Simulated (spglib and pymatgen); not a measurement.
**NaTi2BiO6 in R3**

Space group R3, hexagonal axes (No. 146); a = 5.514 Å, b = 5.514 Å, c = 13.840 Å, α = 90.00°, β = 90.00°, γ = 120.00°

```csv
atom,site,symmetry,x,y,z
Na,3a,3.,0.0000,0.0000,0.7277
Ti,3a,3.,0.0000,0.0000,0.9824
Ti,3a,3.,0.0000,0.0000,0.4873
Bi,3a,3.,0.0000,0.0000,0.2130
O,9b,1,0.0004,0.5639,0.2512
O,9b,1,0.1031,0.3237,0.0901
```

### Question
Generate every atomic position in the conventional cell.

### Answer
30 atoms, in fractional coordinates:

| atom | x | y | z |
|---|---|---|---|
| Na | 0.0000 | 0.0000 | 0.7277 |
| Na | 0.3333 | 0.6667 | 0.3944 |
| Na | 0.6667 | 0.3333 | 0.0610 |
| Ti | 0.0000 | 0.0000 | 0.9824 |
| Ti | 0.3333 | 0.6667 | 0.6491 |
| Ti | 0.6667 | 0.3333 | 0.3157 |
| Ti | 0.0000 | 0.0000 | 0.4873 |
| Ti | 0.3333 | 0.6667 | 0.1540 |
| Ti | 0.6667 | 0.3333 | 0.8206 |
| Bi | 0.0000 | 0.0000 | 0.2130 |
| Bi | 0.3333 | 0.6667 | 0.8797 |
| Bi | 0.6667 | 0.3333 | 0.5463 |
| O | 0.0004 | 0.5639 | 0.2512 |
| O | 0.1028 | 0.7698 | 0.5845 |
| O | 0.2302 | 0.3329 | 0.5845 |
| O | 0.3337 | 0.2306 | 0.9179 |
| O | 0.4361 | 0.4365 | 0.2512 |
| O | 0.5635 | 0.9996 | 0.2512 |
| O | 0.6671 | 0.8972 | 0.5845 |
| O | 0.7694 | 0.1032 | 0.9179 |
| O | 0.8968 | 0.6663 | 0.9179 |
| O | 0.0096 | 0.4461 | 0.7568 |
| O | 0.1031 | 0.3237 | 0.0901 |
| O | 0.2206 | 0.8969 | 0.0901 |
| O | 0.3430 | 0.1127 | 0.4234 |
| O | 0.4364 | 0.9904 | 0.7568 |
| O | 0.5539 | 0.5636 | 0.7568 |
| O | 0.6763 | 0.7794 | 0.0901 |
| O | 0.7698 | 0.6570 | 0.4234 |
| O | 0.8873 | 0.2302 | 0.4234 |

Coordinates from mp-39681 of the Materials Project (computed, not measured). Analysis: spglib and pymatgen, 0.01 Å.
